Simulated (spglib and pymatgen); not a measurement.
## TlPd5Se in P4/mmm

Space group P4/mmm (No. 123); a = 4.072 Å, b = 4.072 Å, c = 7.146 Å, α = 90.00°, β = 90.00°, γ = 90.00°

```json
[
 {"atom": "Tl", "site": "1c", "symmetry": "4/mmm", "x": "0.5000", "y": "0.5000", "z": "0.0000"},
 {"atom": "Pd", "site": "4i", "symmetry": "2mm.", "x": "0.0000", "y": "0.5000", "z": "0.2840"},
 {"atom": "Pd", "site": "1a", "symmetry": "4/mmm", "x": "0.0000", "y": "0.0000", "z": "0.0000"},
 {"atom": "Se", "site": "1b", "symmetry": "4/mmm", "x": "0.0000", "y": "0.0000", "z": "0.5000"}
]
```

**Question.** How many optical modes are there at Γ, of which symmetry, and which show in IR and Raman spectra?

**Answer.** Point group 4/mmm, 7 atoms in the primitive cell, 21 modes. Γ = A1g + B1g + 2Eg + 4A2u + B2u + 5Eu. Acoustic: A2u + Eu. IR active: 3A2u + 4Eu. Raman active: A1g + B1g + 2Eg. Silent: B2u. (Labels as in phonopy's character tables, standard setting.)

Coordinates from mp-1025248 of the Materials Project (computed, not measured). Worked out with spglib and pymatgen to 0.01 Å.
